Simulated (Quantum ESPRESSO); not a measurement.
**Input and output of a self-consistent single point for Si (R-3m, 2 atoms in the cell) (Quantum ESPRESSO)**

Method of the run: PBEsol, PseudoDojo standard norm-conserving (PBESOL) pseudopotentials (plane waves; Quantum ESPRESSO).

The input file:

```fortran
&control
    calculation = 'scf',
    prefix = 'pwscf',
    outdir = './out',
    pseudo_dir = './',
    tprnfor = .true.,
    tstress = .true.,
/
&system
    ibrav = 0,
    nat = 2,
    ntyp = 1,
    ecutwfc = 40,
    occupations = 'smearing',
    smearing = 'fd',
    degauss = 0.000734986,
/
&electrons
    conv_thr = 1.0d-9,
    mixing_beta = 0.5,
/
ATOMIC_SPECIES
Si    28.0850  Si.upf
CELL_PARAMETERS angstrom
   0.000000000     2.707354000     2.707354000
   2.707354000     0.000000000     2.707354000
   2.707354000     2.707354000     0.000000000
ATOMIC_POSITIONS crystal
Si    0.005331000    0.005331000    0.005331000
Si    0.250000000    0.250000000    0.250000000
K_POINTS automatic
8 8 8  0 0 0
```

Log, with long lists cut:

```
     Message from routine setup:
     using ibrav=0 with symmetry is DISCOURAGED, use correct ibrav instead
     G-vector sticks info
     --------------------
     sticks:   dense  smooth     PW     G-vecs:    dense   smooth      PW
     Sum         583     583    187                 9257     9257    1639

     bravais-lattice index     =            0
     lattice parameter (alat)  =       7.2353  a.u.
     unit-cell volume          =     267.8315 (a.u.)^3
     number of atoms/cell      =            2
     number of atomic types    =            1
     number of electrons       =         8.00
     number of Kohn-Sham states=            8
     kinetic-energy cutoff     =      40.0000  Ry
     charge density cutoff     =     160.0000  Ry
     scf convergence threshold =      1.0E-09
     mixing beta               =       0.5000
     number of iterations used =            8  plain     mixing
     Exchange-correlation= PBESOL
                           (   1   4  10   8   0   0   0)

     crystal axes: (cart. coord. in units of alat)
               a(1) = (   0.000000   0.707107   0.707107 )
               a(2) = (   0.707107   0.000000   0.707107 )
               a(3) = (   0.707107   0.707107   0.000000 )

     reciprocal axes: (cart. coord. in units 2 pi/alat)
               b(1) = ( -0.707107  0.707107  0.707107 )
               b(2) = (  0.707107 -0.707107  0.707107 )
               b(3) = (  0.707107  0.707107 -0.707107 )

     ./Si.upf
     Pseudo is Norm-conserving + core correction, Zval =  4.0
     Using radial grid of 1510 points,  6 beta functions with:

     atomic species   valence    mass     pseudopotential
     Si                4.00    28.08500     Si( 1.00)

      6 Sym. Ops. (no inversion) found

   Cartesian axes

     site n.     atom                  positions (alat units)
         1        Si     tau(   1) = (   0.0075392   0.0075392   0.0075392  )
         2        Si     tau(   2) = (   0.3535534   0.3535534   0.3535534  )

     number of k points=    65  Fermi-Dirac smearing, width (Ry)=  0.0007
                       cart. coord. in units 2pi/alat
        k(    1) = (   0.0000000   0.0000000   0.0000000), wk =   0.0039062
        k(    2) = (   0.0883883   0.0883883  -0.0883883), wk =   0.0234375
        k(    3) = (   0.1767767   0.1767767  -0.1767767), wk =   0.0234375
   [... 62 lines left out ...]

     Dense  grid:     9257 G-vectors     FFT dimensions: (  30,  30,  30)

     Initial potential from superposition of free atoms

     starting charge       7.9988, renormalised to       8.0000

     Self-consistent Calculation

     iteration #  1     ecut=    40.00 Ry     beta= 0.50
     Davidson diagonalization with overlap
     ethr =  1.00E-02,  avg # of iterations =  4.7

     Threshold (ethr) on eigenvalues was too large:
     Diagonalizing with lowered threshold

     Davidson diagonalization with overlap
     ethr =  6.52E-04,  avg # of iterations =  1.7

     total energy              =     -16.92478080 Ry
     estimated scf accuracy    <       0.05587132 Ry

     iteration #  2     ecut=    40.00 Ry     beta= 0.50
     Davidson diagonalization with overlap
     ethr =  6.98E-04,  avg # of iterations =  1.1

     total energy              =     -16.92384530 Ry
     estimated scf accuracy    <       0.00890424 Ry

     iteration #  3     ecut=    40.00 Ry     beta= 0.50
     Davidson diagonalization with overlap
     ethr =  1.11E-04,  avg # of iterations =  2.7

     total energy              =     -16.92433881 Ry
     estimated scf accuracy    <       0.00014030 Ry

   [... 2 blocks of this kind left out ...]

     iteration #  6     ecut=    40.00 Ry     beta= 0.50
     Davidson diagonalization with overlap
     ethr =  5.78E-10,  avg # of iterations =  2.0

     total energy              =     -16.92436335 Ry
     estimated scf accuracy    <          2.6E-09 Ry

     iteration #  7     ecut=    40.00 Ry     beta= 0.50
     Davidson diagonalization with overlap
     ethr =  3.21E-11,  avg # of iterations =  2.4

     End of self-consistent calculation

          k = 0.0000 0.0000 0.0000 (  1139 PWs)   bands (ev):

    -5.7809   5.9997   6.4154   6.4154   8.7029   8.7029   8.9556   9.6599

          k = 0.0884 0.0884-0.0884 (  1155 PWs)   bands (ev):

    -5.5756   4.7009   5.7913   6.1097   8.6936   9.1157   9.3489  11.0116

   [... 63 blocks of this kind left out ...]

     the Fermi energy is     6.5806 ev

!    total energy              =     -16.92436335 Ry
     estimated scf accuracy    <          3.7E-11 Ry
     smearing contrib. (-TS)   =      -0.00000000 Ry
     internal energy E=F+TS    =     -16.92436335 Ry

     The total energy is F=E-TS. E is the sum of the following terms:
     one-electron contribution =       5.01045036 Ry
     hartree contribution      =       1.06843421 Ry
     xc contribution           =      -6.15924208 Ry
     ewald contribution        =     -16.84400584 Ry

     convergence has been achieved in   7 iterations

     Forces acting on atoms (cartesian axes, Ry/au):

     atom    1 type  1   force =    -0.01655257   -0.01655257   -0.01655257
     atom    2 type  1   force =     0.01655257    0.01655257    0.01655257

     Total force =     0.040545     Total SCF correction =     0.000000

          total   stress  (Ry/bohr**3)                   (kbar)     P=        9.73
   0.00006616   0.00008665   0.00008665            9.73       12.75       12.75
   0.00008665   0.00006616   0.00008665           12.75        9.73       12.75
   0.00008665   0.00008665   0.00006616           12.75       12.75        9.73

   JOB DONE.
```

The run converged in 7 iterations.

The starting cell has typed, rounded lattice constants, without a prior relaxation at this level. Its lattice was rescaled by up to half a per cent. One atom was moved a little off its site on purpose.
